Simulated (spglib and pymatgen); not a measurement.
## HoPt in Pnma

Space group Pnma (No. 62); a = 6.9554 Å, b = 4.4981 Å, c = 5.5080 Å, α = β = γ = 90.00°

```csv
atom,site,symmetry,x,y,z
Ho,4c,.m.,0.1820,0.2500,0.1404
Pt,4c,.m.,0.0434,0.2500,0.6552
```

Question: How many optical modes are there at Γ, of which symmetry, and which show in IR and Raman spectra?

Answer: Point group mmm, 8 atoms in the primitive cell, 24 modes. Γ = 4Ag + 2B1g + 4B2g + 2B3g + 2Au + 4B1u + 2B2u + 4B3u. Acoustic: B1u + B2u + B3u. IR active: 3B1u + B2u + 3B3u. Raman active: 4Ag + 2B1g + 4B2g + 2B3g. Silent: 2Au. (Labels as in phonopy's character tables, standard setting.)

The structure is the DFT-relaxed one (GGA, GGA+U or r2SCAN) of Materials Project entry mp-1079180. Analysis: spglib and pymatgen, 0.01 Å.
